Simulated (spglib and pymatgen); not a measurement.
# Mn$_{2}$Sb$_{2}$O$_{7}$ in Fd-3m

```cif
data_Mn16O56Sb16
_chemical_formula_sum 'Mn16 Sb16 O56'
_space_group_name_H-M_alt 'Fd-3m :1'
_space_group_IT_number 227
_space_group_name_Hall 'F 4d 2 3 -1d'
_cell_length_a 10.29744
_cell_length_b 10.29744
_cell_length_c 10.29744
_cell_angle_alpha 90.000
_cell_angle_beta 90.000
_cell_angle_gamma 90.000
loop_
_atom_site_label
_atom_site_type_symbol
_atom_site_symmetry_multiplicity
_atom_site_Wyckoff_symbol
_atom_site_fract_x
_atom_site_fract_y
_atom_site_fract_z
_atom_site_occupancy
Mn1 Mn 16 c 0.12500 0.12500 0.12500 1
Sb1 Sb 16 d 0.62500 0.62500 0.62500 1
O1 O 8 a 0.00000 0.00000 0.00000 1
O2 O 48 f 0.00000 0.00000 0.29730 1
```

Q: Decompose the zone-centre vibrations into irreducible representations and say which are IR or Raman active.

A: Point group m-3m, 22 atoms in the primitive cell, 66 modes. Γ = A1g + Eg + 2T1g + 4T2g + 3A2u + 3Eu + 8T1u + 4T2u. Acoustic: T1u. IR active: 7T1u. Raman active: A1g + Eg + 4T2g. Silent: 2T1g + 3A2u + 3Eu + 4T2u. (Labels as in phonopy's character tables, standard setting.)

Q: Can this crystal be polar, piezoelectric or chiral, and how many independent tensor components has it?

A: 
| Item | Value |
|---|---|
| Point group | m-3m |
| Centre of inversion | yes |
| Chiral (Sohncke) group | no |
| Spontaneous polarisation | forbidden |
| Dielectric tensor | 1 independent; non-zero ε11, ε22, ε33 |
| Piezoelectric tensor | all zero |
| Elastic tensor | 3 independent; non-zero C11, C12, C13, C22, C23, C33, C44, C55, C66 |

(Cartesian frame: a along x, b in the xy plane; Voigt indices.)

Structure: Materials Project mp-1190856, relaxed with DFT. Worked out with spglib and pymatgen to 0.01 Å.
